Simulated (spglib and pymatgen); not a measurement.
## Tb2In3Cu: one structure

The cell below is in an arbitrary setting: basis, origin, orientation and order of atoms are not standard.

```
Tb2In3Cu
1.0
    2.36013     4.08787     7.50473
   -2.36013     4.08787    -7.50473
   -2.36013     4.08787     7.50473
Cu In Tb
2 6 4
Cartesian
 -1.15852   6.56246   8.37430
 -1.15852   6.56246   0.86957
 -1.15849   3.83720   4.71252
 -1.15852   3.83724   0.45276
 -1.15849   3.83720  -2.79221
 -3.51865   7.92511   0.45276
 -1.15849   6.56242  11.31743
 -1.15849   6.56242   3.81270
 -1.15849   9.28772   2.25502
 -1.15849   9.28772   9.75975
  1.20164   5.19985   6.29347
 -1.15849   9.28772   6.29347
```

Question: Determine the space group and list the independent atoms.

Answer: Trigonal, point group 3m, Pearson symbol hP6; the primitive cell holds 6 atoms. Sites, in one of the equivalent choices of origin:

Space group P3m1 (No. 156); a = b = 4.720 Å, c = 7.505 Å, α = β = 90.00°, γ = 120.00°

```tsv
atom	site	symmetry	x	y	z
Tb	1b	3m.	0.3333	0.6667	0.7253
Tb	1b	3m.	0.3333	0.6667	0.2634
In	1c	3m.	0.6667	0.3333	0.4851
In	1c	3m.	0.6667	0.3333	0.0527
In	1a	3m.	0.0000	0.0000	0.9328
Cu	1a	3m.	0.0000	0.0000	0.5407
```

Structure: Materials Project mp-1217750, relaxed with DFT. By spglib and pymatgen, symprec 0.01 Å.
